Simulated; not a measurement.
# Lattice dynamics of (SrS)1(CaSe)2 [001] superlattice, started as rocksalt type

Wanted: phonon frequencies of (SrS)1(CaSe)2 [001] superlattice, started as rocksalt type and what follows from them.

Main program and level: unnamed code; DFT PBEsol, scalar-relativistic, plane waves, PAW.

The structure was built from a prototype and need not be the compound's stable phase.

## (1) Set-up

It takes space group I4/mmm (No. 139, tetragonal). Conventional cell: a = 4.210 Å, b = 4.210 Å, c = 17.860 Å, α = 90.00°, β = 90.00°, γ = 90.00°. Nearest to Ca lie 1 S at 2.98 Å and 5 Se at 2.98 Å. Nearest to S lie 2 Ca at 2.98 Å and 4 Sr at 2.98 Å. Se has 1 Sr at 2.98 Å and 5 Ca at 2.98 Å nearest. Sr has 2 Se at 2.98 Å and 4 S at 2.98 Å nearest. Farther neighbours and most contacts between anions are not listed.

## (2) Relaxation

Harmonic phonons are second derivatives at a point where the forces vanish, and they are wanted at zero stress, so atoms and cell are relaxed first.

input.yaml

```yaml
crystal:
  lattice:
    - [2.97667, 2.97667, 0.0]
    - [-2.97667, 2.97667, 0.0]
    - [2.97667, 0.0, 8.93]
  atoms:
    - { symbol: Ca, position: [0.333333, 0.666667, 0.333333] }
    - { symbol: Ca, position: [0.666667, 0.333333, 0.666667] }
    - { symbol: S, position: [0.5, 0.5, 0.0] }
    - { symbol: Se, position: [0.833333, 0.166667, 0.333333] }
    - { symbol: Se, position: [0.166667, 0.833333, 0.666667] }
    - { symbol: Sr, position: [0.0, 0.0, 0.0] }
kpoints:
  mp_grid: { grid: [6, 6, 6] }
hamiltonian:
  xc: pbesol
scf:
  occupations: { method: gaussian, width: 0.02 }
output:
  forces: true
  stress: true
  eigenvalues: true
  write_density: true
  write_potential: true
  elf: true
  volumetric_format: npy
relax:
  adjacent_minimum: "off"
  f_tol: 0.005
  max_steps: 80
  cell: { stress_tol: 0.05 }
```

Command:

```bash
dft run input.yaml --threads 4 --pin off --max-ram 14336MiB --backend cpu --events-out ev --progress --plain --runs-dir out
```

Numbers of over 12 decimals in the logs are rounded to 6 here.

Log:

```text
Warning: the atoms were moved onto the symmetric positions of the space group found under crystal.symmetry.tolerance 1.0e-5 (fractional; no operation is sought that the atoms, as they stand in a round, miss by more than twice it, and no atom is moved by as much as it), and the run uses the moved positions. Before a round's move an operation carried an atom to 5.95e-6 Å from where it should land, the largest such dist [...]
Engine: dft, aarch64-unknown-linux-gnu
Pseudopotentials: kind: paw
Pseudopotential: Ca, paw, valence charge 10, recommended cutoff 420 eV (normal), Ca.paw
Pseudopotential: S, paw, valence charge 6, recommended cutoff 420 eV (normal), S.paw
Pseudopotential: Se, paw, valence charge 16, recommended cutoff 420 eV (normal), Se.paw
Pseudopotential: Sr, paw, valence charge 10, recommended cutoff 420 eV (normal), Sr.paw
Functional definition: PBEsol
  exchange = pbesol_x
  correlation = pbesol_c
Crystal: 6 atoms, lattice volume = 158.250 Å³
Basis set: ecut = 420 eV, 3025 PW (Γ), exchange–correlation on 60×60×128 points (8 copies of the dense FFT grid, shifted against one another)
Bands: 41, of which v1, the nominal top of the filled ones, is band 34 counted from 1 (33 counted from 0)
Symmetry: 16 space group operations
Space group: I4/mmm (ITA 139), of the structure as read, at distance tolerance 5.4e-5 Å
k-points: 30 of 216
Non-local potential: Ca, projectors of the file, l = 0: 3, l = 1: 2, l = 2: 2
Non-local potential: S, projectors of the file, l = 0: 2, l = 1: 2, l = 2: 2
Non-local potential: Se, projectors of the file, l = 0: 2, l = 1: 2, l = 2: 3, l = 3: 1
Non-local potential: Sr, projectors of the file, l = 0: 3, l = 1: 2, l = 2: 2
PAW form: soft (Blöchl's): semilocal exchange-correlation on the pseudo side does not see the compensation charge
PAW frozen core: Ca, regenerated for the run's functional, and the local potential with it (the file was generated under x = pbe(κ = 0.804, μ = 0.219515), c = pbe(β = 0.066725))
PAW frozen core: S, regenerated for the run's functional, and the local potential with it (the file was generated under x = pbe(κ = 0.804, μ = 0.219515), c = pbe(β = 0.066725))
PAW frozen core: Se, regenerated for the run's functional, and the local potential with it (the file was generated under x = pbe(κ = 0.804, μ = 0.219515), c = pbe(β = 0.066725))
PAW frozen core: Sr, regenerated for the run's functional, and the local potential with it (the file was generated under x = pbe(κ = 0.804, μ = 0.219515), c = pbe(β = 0.066725))
PAW one-centre angular grid: Ca, 110 points (default); XC on 64 Gauss nodes
PAW one-centre angular grid: S, 110 points (default); XC on 64 Gauss nodes
PAW one-centre angular grid: Se, 590 points (default); XC on 64 Gauss nodes
PAW one-centre angular grid: Sr, 110 points (default); XC on 64 Gauss nodes
Initial density: superposition of atomic densities (neutral atoms: chi_scale 0, normalization atom), corrected by the library's trained network
Initial wavefunctions: pseudopotential atomic-orbital guess
Functional: x = pbesol(κ = 0.804, μ = 0.123457), c = pbesol(β = 0.046)
SCF iter   1: F=—  HF=-18825.495079 eV  |F-HF|=—  |Δ(HF+E_count)|=         —  Δρ=3.36e-3  dr2=3.05e-2  ethr=1.77e-3  ⟨swp⟩=12.5  Hψ=7224  notcnv=0
preconditioner: auto → Resta (q_TF=auto, 2.370 Å⁻¹)  ε∞=3.3  [insulator: Δε(μ)=2.002 eV  Ē_g=10.609 eV  σ=0.020 eV  W_gap=1.00  n_scr=42 (ndim 8)  ℏωp=16.2 eV  f_vac=0.000  D(μ)=0.00/eV (n_scr^D=0)  ε∞_Penn≈3.3]
SCF iter   2: F=—  HF=-18825.488642 eV  |F-HF|=—  |Δ(HF+E_count)|=   6.44e-3  Δρ=1.46e-3  dr2=5.06e-3  ethr=4.48e-5  ⟨swp⟩=2.8  Hψ=1950  notcnv=0  defer=70
SCF iter   3: F=—  HF=-18825.487776 eV  |F-HF|=—  |Δ(HF+E_count)|=   8.65e-4  Δρ=4.58e-4  dr2=3.27e-4  ethr=7.44e-6  ⟨swp⟩=2.3  Hψ=1619  notcnv=0  defer=70
SCF iter   4: F=—  HF=-18825.487837 eV  |F-HF|=—  |Δ(HF+E_count)|=   6.09e-5  Δρ=1.38e-4  dr2=3.17e-5  ethr=4.82e-7  ⟨swp⟩=2.0  Hψ=1488  notcnv=0  defer=70
SCF iter   5: F=—  HF=-18825.487893 eV  |F-HF|=—  |Δ(HF+E_count)|=   5.63e-5  Δρ=2.99e-5  dr2=1.41e-6  ethr=4.66e-8  ⟨swp⟩=2.5  Hψ=1916  notcnv=0  defer=70
SCF iter   6: F=—  HF=-18825.487895 eV  |F-HF|=—  |Δ(HF+E_count)|=   1.20e-6  Δρ=9.66e-6  dr2=1.84e-7  ethr=2.07e-9  ⟨swp⟩=2.0  Hψ=2180  notcnv=0  defer=70
SCF iter   7: F=-18825.487895 eV  HF=-18825.487895 eV  |F-HF|=5.69e-9  |Δ(HF+E_count)|=   9.95e-9  Δρ=3.68e-6  dr2=2.34e-8  ethr=1.47e-10  ⟨swp⟩=16.3  Hψ=10463  notcnv=0
SCF 1 converged in 7 iterations: F = -18825.487895 eV  dr2 = 2.34e-8
  Residual-converged pass: ⟨swp⟩=1.0  Hψ=1350  notcnv=0  max |occ|·‖R‖ = 7.0e-9 eV (tolerance 1.0e-8 eV)  dr2=2.34e-8  dr2_onsite=6.88e-9  max |Δocc| = 0.0e0
  greatest PAW one-centre occupation: 1.000 electrons in one spin orbital (limit 2), on the Se atom at site 4 (counted from 0), in its partial waves of l = 2
relax step   1: F+E_penalty+E_count = -18825.48789458 eV  Δ(F+E_penalty+E_count) = +0.000e0 eV  max|allowed force component| = 4.248e-1 eV/Å  Δτ_max = 0.0000 Å  P = -1.097 GPa  Ω = 158.250 Å³  (7 SCF iters, dr2 threshold 1.00e-7 eV, accepted)
Crystal: 6 atoms, lattice volume = 152.875 Å³
Basis set: ecut = 420 eV, 3001 PW (Γ), exchange–correlation on 60×60×128 points (8 copies of the dense FFT grid, shifted against one another)
Initial density: handed on by an earlier stage of this run
Initial wavefunctions: those handed on with the density
iter 1 solved again at ethr=8.68e-4 eV; its pass at ethr=3.10e-3 eV (dr2=5.90e-1 eV) is discarded
SCF iter   1: F=—  HF=-18825.629109 eV  |F-HF|=—  |Δ(HF+E_count)|=         —  Δρ=1.51e-2  dr2=5.98e-1  ethr=8.68e-4  ⟨swp⟩=1.6  Hψ=6847  notcnv=0
preconditioner: auto → Resta (q_TF=auto, 2.384 Å⁻¹)  ε∞=3.3  [insulator: Δε(μ)=1.574 eV  Ē_g=10.741 eV  σ=0.020 eV  W_gap=1.00  n_scr=42 (ndim 8)  ℏωp=16.4 eV  f_vac=0.000  D(μ)=0.00/eV (n_scr^D=0)  ε∞_Penn≈3.3]
SCF iter   2: F=—  HF=-18825.462460 eV  |F-HF|=—  |Δ(HF+E_count)|=   1.67e-1  Δρ=5.49e-3  dr2=3.70e-2  ethr=8.68e-4  ⟨swp⟩=3.2  Hψ=2003  notcnv=0  defer=1
SCF iter   3: F=—  HF=-18825.451240 eV  |F-HF|=—  |Δ(HF+E_count)|=   1.12e-2  Δρ=1.54e-3  dr2=3.03e-3  ethr=5.44e-5  ⟨swp⟩=3.1  Hψ=2730  notcnv=0  defer=51
SCF iter   4: F=—  HF=-18825.451720 eV  |F-HF|=—  |Δ(HF+E_count)|=   4.80e-4  Δρ=3.91e-4  dr2=2.77e-4  ethr=4.45e-6  ⟨swp⟩=2.8  Hψ=2400  notcnv=0  defer=51
SCF iter   5: F=—  HF=-18825.451695 eV  |F-HF|=—  |Δ(HF+E_count)|=   2.47e-5  Δρ=1.47e-4  dr2=2.37e-5  ethr=4.08e-7  ⟨swp⟩=2.0  Hψ=2213  notcnv=0  defer=51
SCF iter   6: F=—  HF=-18825.451693 eV  |F-HF|=—  |Δ(HF+E_count)|=   2.25e-6  Δρ=2.92e-5  dr2=1.78e-6  ethr=3.49e-8  ⟨swp⟩=2.0  Hψ=2213  notcnv=0  defer=51
[...]
preconditioner: auto → Resta (q_TF=auto, 2.379 Å⁻¹)  ε∞=3.3  [insulator: Δε(μ)=2.022 eV  Ē_g=10.753 eV  σ=0.020 eV  W_gap=1.00  n_scr=42 (ndim 8)  ℏωp=16.4 eV  f_vac=0.000  D(μ)=0.00/eV (n_scr^D=0)  ε∞_Penn≈3.3]
SCF iter   2: F=—  HF=-18825.540533 eV  |F-HF|=—  |Δ(HF+E_count)|=   5.81e-2  Δρ=3.32e-3  dr2=1.40e-2  ethr=2.98e-4  ⟨swp⟩=3.3  Hψ=2011  notcnv=0
SCF iter   3: F=—  HF=-18825.536312 eV  |F-HF|=—  |Δ(HF+E_count)|=   4.22e-3  Δρ=8.57e-4  dr2=1.05e-3  ethr=2.05e-5  ⟨swp⟩=3.2  Hψ=2518  notcnv=0
SCF iter   4: F=—  HF=-18825.536483 eV  |F-HF|=—  |Δ(HF+E_count)|=   1.70e-4  Δρ=1.81e-4  dr2=3.72e-5  ethr=1.54e-6  ⟨swp⟩=2.8  Hψ=2371  notcnv=0
SCF iter   5: F=—  HF=-18825.536517 eV  |F-HF|=—  |Δ(HF+E_count)|=   3.47e-5  Δρ=3.01e-5  dr2=1.89e-6  ethr=5.48e-8  ⟨swp⟩=2.0  Hψ=1880  notcnv=0
SCF iter   6: F=—  HF=-18825.536516 eV  |F-HF|=—  |Δ(HF+E_count)|=   1.39e-6  Δρ=9.88e-6  dr2=2.02e-7  ethr=2.77e-9  ⟨swp⟩=2.0  Hψ=2250  notcnv=0
SCF iter   7: F=—  HF=-18825.536516 eV  |F-HF|=—  |Δ(HF+E_count)|=   2.65e-8  Δρ=4.73e-6  dr2=4.37e-8  ethr=2.97e-10  ⟨swp⟩=2.0  Hψ=2250  notcnv=0
SCF iter   8: F=—  HF=-18825.536516 eV  |F-HF|=—  |Δ(HF+E_count)|=   2.57e-8  Δρ=1.03e-6  dr2=1.75e-9  ethr=6.42e-11  ⟨swp⟩=2.0  Hψ=2250  notcnv=0
SCF iter   9: F=—  HF=-18825.536516 eV  |F-HF|=—  |Δ(HF+E_count)|=  8.66e-10  Δρ=3.14e-7  dr2=1.51e-10  ethr=2.58e-12  ⟨swp⟩=2.9  Hψ=1938  notcnv=0
SCF iter  10: F=-18825.536516 eV  HF=-18825.536516 eV  |F-HF|=0.00e0  |Δ(HF+E_count)|=  7.28e-11  Δρ=1.12e-7  dr2=2.51e-11  ethr=1.00e-12  ⟨swp⟩=8.7  Hψ=6341  notcnv=0
the search or the solves at the SCF's close seem to have found levels that the self-consistency loop had missed (the run counts 1). By its estimate they hold under 1e-12 electrons; where the run keeps them, the occupations were computed again with them
SCF 3 converged in 10 iterations: F = -18825.536516 eV  dr2 = 2.51e-11
relax step   3: F+E_penalty+E_count = -18825.53651605 eV  Δ(F+E_penalty+E_count) = -4.862e-2 eV  max|allowed force component| = 1.558e-2 eV/Å  Δτ_max = 0.0662 Å  P = -0.072 GPa  Ω = 154.620 Å³  energy of the carried Pulay correction = +1.198e-4 eV  (10 SCF iters, accepted)
[...]
relax step   4: F+E_penalty+E_count = -18825.53677016 eV  Δ(F+E_penalty+E_count) = -2.541e-4 eV  max|allowed force component| = 4.038e-3 eV/Å  Δτ_max = 0.0015 Å  P = -0.006 GPa  Ω = 154.422 Å³  energy of the carried Pulay correction = +1.264e-4 eV  (4 SCF iters, dr2 threshold 1.35e-7 eV, accepted)
[...]
relax step   5: F+E_penalty+E_count = -18825.53681422 eV  Δ(F+E_penalty+E_count) = -4.406e-5 eV  max|allowed force component| = 7.688e-4 eV/Å  Δτ_max = 0.0011 Å  P = +0.004 GPa  Ω = 154.392 Å³  energy of the carried Pulay correction = +1.274e-4 eV  (4 SCF iters, dr2 threshold 1.50e-8 eV, accepted)
Initial wavefunctions: pseudopotential atomic-orbital guess (no wavefunctions were taken with the density)
iter 1 solved again at ethr=5.11e-7 eV; its pass at ethr=3.10e-3 eV (dr2=3.47e-4 eV) is discarded
SCF iter   1: F=—  HF=-18825.536654 eV  |F-HF|=—  |Δ(HF+E_count)|=         —  Δρ=9.58e-6  dr2=2.65e-8  ethr=5.11e-7  ⟨swp⟩=3.4  Hψ=10257  notcnv=0
eigensolver tolerance schedule: the retry pair's looser diagonalisation over-reported the residual by 13124.21 of it (diagonalisation noise at an unbounded share of the residual, at the tolerance the schedule requests for it); recorded, not acted on — ethr = c·dr2/N_el stays at c = 1.0e-1
preconditioner: auto → Resta (q_TF=auto, 2.380 Å⁻¹)  ε∞=3.3  [insulator: Δε(μ)=1.986 eV  Ē_g=10.747 eV  σ=0.020 eV  W_gap=1.00  n_scr=42 (ndim 8)  ℏωp=16.4 eV  f_vac=0.000  D(μ)=0.00/eV (n_scr^D=0)  ε∞_Penn≈3.3]
SCF iter   2: F=—  HF=-18825.536689 eV  |F-HF|=—  |Δ(HF+E_count)|=   3.46e-5  Δρ=5.64e-6  dr2=1.71e-8  ethr=3.89e-11  ⟨swp⟩=4.0  Hψ=3497  notcnv=0
SCF iter   3: F=—  HF=-18825.536689 eV  |F-HF|=—  |Δ(HF+E_count)|=   1.41e-8  Δρ=2.28e-6  dr2=2.96e-9  ethr=2.52e-11  ⟨swp⟩=2.0  Hψ=1590  notcnv=0
SCF iter   4: F=—  HF=-18825.536689 eV  |F-HF|=—  |Δ(HF+E_count)|=   2.64e-9  Δρ=3.41e-7  dr2=2.01e-10  ethr=4.36e-12  ⟨swp⟩=2.0  Hψ=2241  notcnv=0
SCF iter   5: F=-18825.536689 eV  HF=-18825.536689 eV  |F-HF|=3.64e-12  |Δ(HF+E_count)|=  3.64e-11  Δρ=7.97e-8  dr2=1.28e-11  ethr=1.00e-12  ⟨swp⟩=8.3  Hψ=6201  notcnv=0
SCF 6 converged in 5 iterations: F = -18825.536689 eV  dr2 = 1.28e-11
relax step   6: F+E_penalty+E_count = -18825.53668882 eV  Δ(F+E_penalty+E_count) = +1.254e-4 eV  max|allowed force component| = 7.514e-4 eV/Å  Δτ_max = 0.0000 Å  P = +0.004 GPa  Ω = 154.392 Å³  stress off target by 5.36e-3 GPa  SCF on the basis re-selected at this cell (its energy is not comparable with the rows above)  (5 SCF iters)
basis re-selected at this cell: Δ(F+E_penalty+E_count) = +1.254e-4 eV, ΔP = -0.000 GPa vs the last step (what re-selecting the basis moved, of the pressure what is left beyond the Pulay correction that the steps carried, after the strain that the cell walked since its last selection, with what the two solves' SCF thresholds leave and, on support functions, any second-order correction that the steps lacked; it is no m [...]
SCF converged after 5 iterations
Free energy (F): -18825.536689 eV
Harris-Foulkes:  -18825.536689 eV  (|F-HF|=3.64e-12)
Internal energy: -18825.536689 eV  (E = F + TS)
E sigma→0 (E₀):  -18825.536689 eV
Fermi energy:    7.818400 eV
--- Per-component energies (eV) ---
  E_band       = -1110.239707
  E_kinetic    = 1150.809900
  E_local      = -7692.362326  (includes V_loc(G=0)·N_el)
  E_nonlocal   = -826.488714
  E_hartree    = 3393.879292
  E_xc         = -750.641356
  E_vxc        = -791.747547  (∫ρ·V_xc dr)
  E_paw        = -8636.667383  (= ΣΔE_a)
  E_vpaw       = 261.791591  (= ΣTr[D̂ρ^β])
  E_aug_tail   = -0.001192  (compensation charges beyond the density's cutoff)
  E_ewald      = -5466.515696
  E_core_change = 2.450786  (= ΣΔE_core)
  E_smearing   = -0.000000  (= −TS)
  E_closure    = -0.000000  (closes the sum)
  Σ components = -18825.536689   (vs F -18825.536689, Δ=0.00e0)
--- Forces (eV/Å), atoms counted from 1 ---
  atom   1  Ca    -0.00000000     0.00000000     0.00016959
  atom   2  Ca    -0.00000000     0.00000000    -0.00016959
  atom   3  S      0.00000000     0.00000000     0.00000000
  atom   4  Se     0.00000000     0.00000000     0.00075136
  atom   5  Se     0.00000000     0.00000000    -0.00075136
  atom   6  Sr    -0.00000000     0.00000000     0.00000000
  max |Σ_I F_I| component: 2.17e-19 eV/Å
--- Stress (GPa, compression-positive) ---
        0.005361      -0.000000       0.000000
       -0.000000       0.005361       0.000000
        0.000000       0.000000      -0.000116
  P = ⅓ Tr σ = 0.0035 GPa (0.035 kbar)
--- Band table (eV; the first three rows and the last of 30) ---
  k-point 0: bands = [... 30 lower, 6.1021, 6.8016, 6.8255, 6.8255, 9.1189, 9.1988, 10.1808, 10.6596, ... 3 higher]
  k-point 1: bands = [... 30 lower, 6.1717, 6.5406, 6.7821, 6.7821, 8.9662, 9.4149, 10.3775, 10.5785, ... 3 higher]
  k-point 2: bands = [... 30 lower, 6.2708, 6.2708, 6.6804, 6.6804, 8.8513, 9.7123, 10.3534, 10.6919, ... 3 higher]
  k-point 29: bands = [... 30 lower, 5.5904, 5.7016, 5.9179, 5.9595, 8.9933, 9.4722, 10.8964, 11.6355, ... 3 higher]
--- Relaxed structure (5 steps of the walk, 4 accepted, 1 SCFs on fresh bases) ---
  F+E_penalty+E_count = -18825.53668882 eV   max|allowed force component| = 7.514e-4 eV/Å   (the final SCF, on the basis selected at the relaxed cell)
  cell:  # Å, volume = 154.3921 Å³
    - [2.951703, 2.951703, 0.0]
    - [-2.951703, 2.951703, 0.0]
    - [2.951703, 0, 8.860330]
  atoms:
    - { symbol: Ca, position: [0.335694, 0.664306, 0.328612] }
    - { symbol: Ca, position: [0.664306, 0.335694, 0.671388] }
    - { symbol: S, position: [0.5, 0.5, -2.579988372375921e-19] }
    - { symbol: Se, position: [0.829732, 0.170268, 0.340537] }
    - { symbol: Se, position: [0.170268, 0.829732, 0.659463] }
    - { symbol: Sr, position: [1.2899941861879605e-19, -1.2899941861879593e-19, -2.579988372375921e-19] }
```

The job ended after 24 s (4 threads of Arm Neoverse V1, shared host; peak memory 0.61 GiB; 93 s of CPU time).

Relaxation path:

| step | energy less that of the first step (eV) | largest force component (eV/Å) | pressure (GPa) | volume (Å³) |
| --- | --- | --- | --- | --- |
| 1 | 0.0000 | 0.4248 | -1.10 | 158.25 |
| 2 | 0.0362 | 0.6443 | 0.44 | 152.88 |
| 3 | -0.0486 | 0.0156 | -0.07 | 154.62 |
| 4 | -0.0489 | 0.0040 | -0.01 | 154.42 |
| 5 | -0.0489 | 0.0008 | 0.00 | 154.39 |
| 6* | -0.0488 | 0.0008 | 0.00 | 154.39 |

Relaxation steps marked * repeat the geometry before them on a plane-wave basis chosen anew for their cell, so energy and pressure can jump there. Relaxation step 2 was tried and not accepted.

The run keeps the 16 symmetry operations that it works with, so distortions that break them were not tested.

| conventional cell, symmetrised | before | after | change |
| --- | --- | --- | --- |
| a (Å) | 4.210 | 4.174 | -0.8 % |
| b (Å) | 4.210 | 4.174 | -0.8 % |
| c (Å) | 17.860 | 17.721 | -0.8 % |
| volume (Å³/atom) | 26.37 | 25.73 | -2.4 % |

The atoms that moved most (Å, as changes of fractional coordinates times the final cell):

| atom | dx | dy | dz | length |
| --- | --- | --- | --- | --- |
| Se4 | 0.000 | 0.000 | 0.064 | 0.064 |
| Se5 | 0.000 | 0.000 | -0.064 | 0.064 |
| Ca2 | 0.000 | 0.000 | 0.042 | 0.042 |
| Ca1 | 0.000 | 0.000 | -0.042 | 0.042 |

This step gave:

```
pressure           : 0.003535 GPa
gap on the k-mesh  : 1.986 eV
volume per atom    : 25.73 Å³
direct gap on mesh : 2.171 eV
```

Valence density in the ac plane of the conventional cell at fractional y = 0.000, with atoms of Ca and S and Se and Sr within 0.2 Å of it. It is the smooth field of the valence electrons, not physical close to the nuclei.

Values in e/Å³, 24 rows by 14 columns, each cell a mean:
```
 2  2  1  0  0  0  0  0  0  0  0  1  2  2
 0  0  0  0  0  0  0  0  0  0  0  0  0  0
 1  0  0  0  0  0  0  0  0  0  0  0  0  1
18  7  2  1  0  0  0  0  0  0  0  1  3 12
16  6  1  1  0  0  0  0  0  0  0  1  3 11
 0  0  0  0  0  0  0  0  0  0  0  0  0  0
 0  0  0  0  0  0  0  0  0  0  0  0  0  0
 5  4  1  0  0  0  0  0  0  0  0  1  2  4
 4  3  1  0  0  0  0  0  0  0  0  1  2  4
 0  0  0  0  0  0  0  0  0  0  0  0  0  0
 1  0  0  0  0  0  0  0  0  0  0  0  0  1
 1  1  1  1  0  0  0  0  0  0  0  1  1  1
 1  1  1  0  0  0  0  0  0  0  0  1  1  1
 0  0  0  0  0  0  0  0  0  0  0  0  0  0
 1  0  0  0  0  0  0  0  0  0  0  0  0  1
 6  4  2  0  0  0  0  0  0  0  0  1  3  5
 4  3  1  0  0  0  0  0  0  0  0  1  2  3
 0  0  0  0  0  0  0  0  0  0  0  0  0  0
 1  1  0  0  0  0  0  0  0  0  0  0  0  1
24  9  2  1  0  0  0  0  0  0  0  1  4 16
10  4  1  0  0  0  0  0  0  0  0  1  2  7
 0  0  0  0  0  0  0  0  0  0  0  0  0  0
 1  1  0  0  0  0  0  0  0  0  0  0  0  1
 2  2  2  1  0  0  0  0  0  0  0  1  2  2
```
Columns run along a (4.2 Å), rows up along c (17.7 Å), edges of the conventional cell, whose origin can differ from the input's. Atoms in or near the plane, at fractional coordinates: Ca at (0.00, 0.66), Ca at (0.00, 0.34), S at (0.00, 0.50), Se at (0.00, 0.17), Se at (0.00, 0.83), Sr at (0.00, 0.00).

Electrostatic potential energy in the ac plane of the conventional cell at fractional y = 0.000, with atoms of Ca and S and Se and Sr within 0.2 Å of it. With pseudopotentials it is smooth inside the atoms' cores, unlike the true potential.

Ten even steps from '_' (-52 eV) to '@' (11 eV), each cell a mean:
```
__..==##@@@@@@@@@@@@%%**::__
%%%%%%@@@@@@@@@@@@@@@@@@%%%%
%%%%@@@@@@@@@@@@@@@@@@@@%%%%
####**%%@@@@@@@@@@@@@@##**##
####**%%@@@@@@@@@@@@@@##**##
%%%%@@@@@@@@@@@@@@@@@@@@@@%%
##%%%%@@@@@@@@@@@@@@@@@@%%%%
__::++##@@@@@@@@@@@@%%**--..
..::++%%@@@@@@@@@@@@%%##==..
%%%%@@@@@@@@@@@@@@@@@@@@%%%%
%%%%@@@@@@@@@@@@@@@@@@@@@@%%
====++%%@@@@@@@@@@@@@@##====
====**@@@@@@@@@@@@@@@@%%++==
%%@@@@@@@@@@@@@@@@@@@@@@@@@@
####%%@@@@@@@@@@@@@@@@%%%%##
__..==##@@@@@@@@@@@@%%**--__
::--**%%@@@@@@@@@@@@%%##==::
%%%%@@@@@@@@@@@@@@@@@@@@@@%%
##%%%%@@@@@@@@@@@@@@@@@@%%##
%%##**%%@@@@@@@@@@@@@@##**##
##**##%%@@@@@@@@@@@@@@##**##
%%@@@@@@@@@@@@@@@@@@@@@@@@%%
**##%%@@@@@@@@@@@@@@@@%%%%##
____--##%%@@@@@@@@@@%%++..__
```
Columns run along a (4.2 Å; values clipped at the 3rd and 97th percentile), rows up along c (17.7 Å), edges of the conventional cell, whose origin can differ from the input's. Atoms in or near the plane, at fractional coordinates: Ca at (0.00, 0.66), Ca at (0.00, 0.34), S at (0.00, 0.50), Se at (0.00, 0.17), Se at (0.00, 0.83), Sr at (0.00, 0.00).

(Continued in part 2 of 3.)

[Logs are printed without paths, hosts, clocks, repeated set-up lines and the standing remarks that a program may print on its own settings, such as how far it seeks lower states.]

[Hosts, paths, dates, database ids (printed as entryN), source tags and the programs' standing remarks are cut or masked in the printed files.]
